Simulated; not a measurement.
Potential energy surface of H₂B, doublet: symmetric bend, bond length relaxed. Scanned: H-B-H angle. Other coordinates (B-H bond length) were minimised at PBE0/def2-TZVP.

Levels: UKS-PBE0/def2-TZVP = unrestricted PBE0/def2-TZVP; NEVPT2/def2-TZVP = unnamed code with SC NEVPT2 on CASSCF(5,6)/def2-TZVP, frozen core; UKS-PBE/def2-TZVP = unnamed code with unrestricted PBE/def2-TZVP; UKS-BLYP/def2-TZVP = unnamed code with unrestricted BLYP/def2-TZVP; CCSD(T)/def2-TZVP = unnamed code with CCSD(T) on UHF/def2-TZVP, frozen core; NEVPT4(SD)/def2-TZVP = FIC NEVPT4(SD) on CASSCF(5,6)/def2-TZVP, frozen core run with an electronic-structure code; MRCISD+Q/def2-TZVP = FIC MRCISD+Q on CASSCF(5,6)/def2-TZVP, frozen core run with an electronic-structure code; CCSDT(Q)/def2-TZVP = CCSDT(Q) on UHF/def2-TZVP, frozen core run with an electronic-structure code; FCI/def2-TZVP = full CI/def2-TZVP, frozen core.

Cost and accuracy over the 12 points of the scan, with FCI/def2-TZVP as yardstick. Costs are rough ratios of core time on shared cores, each with its mean field (Kohn-Sham runs search longer for lower solutions than correlated ones do); the miss is the largest error against full CI of the profile after the mean shift, in kJ/mol.

### Question
Which of them comes closest to FCI/def2-TZVP within 8 times the cost of the cheapest?

### Answer
CCSD(T)/def2-TZVP, 0.4 kJ/mol off at most.

```tsv
level	relative cost	largest error
UKS-PBE0/def2-TZVP	1	4.9
NEVPT2/def2-TZVP	1	1.2
UKS-PBE/def2-TZVP	1	11.2
UKS-BLYP/def2-TZVP	1	7.2
CCSD(T)/def2-TZVP	1	0.4
NEVPT4(SD)/def2-TZVP	2	1.5
MRCISD+Q/def2-TZVP	3	1.1
CCSDT(Q)/def2-TZVP	20	0.0
```

Costs within a factor of two of each other count as equal.

The scan ran from 180.0 to 60.0; beyond the range shown the relaxed coordinates jump or full CI changes its symmetry label.
